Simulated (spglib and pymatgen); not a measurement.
KPH2O4: one structure

An unreduced description of a crystal follows.

```
KPH2O4
1.0
    9.12580    -9.12580     0.00000
    0.00000     9.12580   -10.34243
   13.68870    -4.56290    -5.17122
H K O P
8 4 16 4
Direct
  0.36457   0.82433   0.08774
  0.32747   0.75713   0.35454
  0.04797   0.09183   0.85474
  0.97947   0.48333   0.90214
  0.92597   0.54803   0.47074
  0.76777   0.48783   0.06274
  0.47497   0.08843   0.38994
  0.54517   0.15133   0.43374
  0.59157   0.53503   0.49954
  0.55617   0.49083   0.05394
  0.25117   0.08323   0.86914
  0.81777   0.10703   0.35554
  0.64797   0.93473   0.16194
  0.71647   0.39623   0.73434
  0.81387   0.39183   0.29474
  0.49897   0.11453   0.85214
  0.14677   0.63093   0.76954
  0.96427   0.95383   0.52154
  0.93267   0.58353   0.40674
  0.81487   0.85303   0.46994
  0.02387   0.40743   0.61434
  0.60607   0.91973   0.68454
  0.66647   0.63113   0.26174
  0.44517   0.55073   0.97974
  0.41367   0.00183   0.17234
  0.48927   0.06693   0.43994
  0.12187   0.26783   0.54274
  0.56447   0.16023   0.20634
  0.52957   0.20263   0.89774
  0.10617   0.34503   0.61214
  0.07997   0.90623   0.49054
  0.50097   0.76223   0.77774
```

Question: Determine the space group and list the independent atoms.

Answer: Tetragonal, point group -4, Pearson symbol tI64; the primitive cell holds 32 atoms. Sites, in one of the equivalent choices of origin:

Space group I-4 (No. 82); a = 9.1258 Å, b = 9.1258 Å, c = 10.3424 Å, α = 90.00°, β = 90.00°, γ = 90.00°

| atom | site | symmetry | x | y | z |
|---|---|---|---|---|---|
| K | 8g | 1 | 0.4589 | 0.2449 | 0.1335 |
| H | 8g | 1 | 0.2341 | 0.4639 | 0.1321 |
| H | 8g | 1 | 0.0998 | 0.2367 | 0.2831 |
| P | 8g | 1 | 0.0716 | 0.2198 | 0.0002 |
| O | 8g | 1 | 0.1600 | 0.2780 | 0.1121 |
| O | 8g | 1 | 0.6812 | 0.0369 | 0.1107 |
| O | 8g | 1 | 0.0762 | 0.8494 | 0.0633 |
| O | 8g | 1 | 0.0532 | 0.2051 | 0.3644 |

Structure: Materials Project mp-695799, relaxed with DFT. By spglib and pymatgen, symprec 0.01 Å.
